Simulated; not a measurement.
System: BiCl2, net charge -1, singlet state. SMILES of the parent species: [Cl][Bi][Cl]
Coordinates optimised at B3LYP-D3(BJ)/def2-TZVP:
```xyz
3

Bi     0.1892     0.1171    -0.4217
Cl     0.6190    -1.9664     1.0475
Cl    -1.5426     1.3945     1.0113
```
Charge -1, spin multiplicity 1.

Problem. Give the harmonic wavenumbers at B3LYP-D3(BJ)/def2-TZVP (finite differences of forces, unscaled).

Solution. 80, 245, 266 cm⁻¹. Zero-point energy 0.8 kcal/mol.

Problem. From these and the geometry, give the ideal-gas thermochemistry at 298.15 K and 1 atm (rigid rotor, harmonic oscillator).

Solution. Point group C2v, rotational symmetry number 2. Rotational constants 3.546, 1.785, 1.188 GHz. S(trans) 42.79, S(rot) 26.77, S(vib) 7.29, S(elec, spin only) 0.00, S 76.8 cal/(mol K). H(298) - H(0) 3.46 kcal/mol; G - E(el) -18.6 kcal/mol.
